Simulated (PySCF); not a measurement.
Gas-phase reaction: SiCl₃ + H₂ ⇌ SiHCl₂ + HCl

Computed with PySCF (xtb for GFN2) and rigid-rotor harmonic-oscillator thermochemistry at 1 bar. † marks an energy on the PBE0/def2-TZVP geometry and frequencies; other levels use their own. CCSD(T) freezes the core. Open shells (unrestricted): SiCl₃ (multiplicity 2), SiHCl₂ (multiplicity 2); the rest are closed-shell singlets. GFN2 has no spin-polarisation term. SiHCl₂: computed as isolated molecules; such fragments, hydroxides, amides, oligomers or adducts are transient or little studied in the gas. CCSD(T) isn't extrapolated to the basis-set limit; its ΔH°(298 K) is 63.9 kJ in def2-SVP and 74.2 kJ in def2-TZVPP. The harmonic model lacks anharmonicity and excited electronic states, which grow with temperature; levels with a mode under 35 cm⁻¹ are left out.

ΔH° and ΔS° at 298 K: CCSD(T)/def2-TZVPP† 74 kJ, 33 J/K; GFN2-xTB 29 kJ, 30 J/K; PBE/def2-SVP 78 kJ, 32 J/K; PBE0/def2-QZVP† 75 kJ, 33 J/K; PBE0/def2-TZVP 78 kJ, 33 J/K; LDA/def2-TZVP† 84 kJ, 33 J/K.

**Question.** With the heat capacities included, give log10 K (1 bar) at 1000, 1200, 1800, 2000, 2500 K from CCSD(T)/def2-TZVPP†, GFN2-xTB, PBE/def2-SVP, PBE0/def2-QZVP†, PBE0/def2-TZVP, LDA/def2-TZVP†.

**Answer.** 
```csv
T (K),CCSD(T)/def2-TZVPP†,GFN2-xTB,PBE/def2-SVP,PBE0/def2-QZVP†,PBE0/def2-TZVP,LDA/def2-TZVP†
1000,-2.4,-0.2,-2.7,-2.5,-2.6,-2.9
1200,-1.8,0.0,-2.1,-1.9,-2.0,-2.2
1800,-0.9,0.3,-1.0,-0.9,-1.0,-1.1
2000,-0.7,0.4,-0.8,-0.7,-0.8,-0.9
2500,-0.3,0.5,-0.4,-0.3,-0.4,-0.5
```
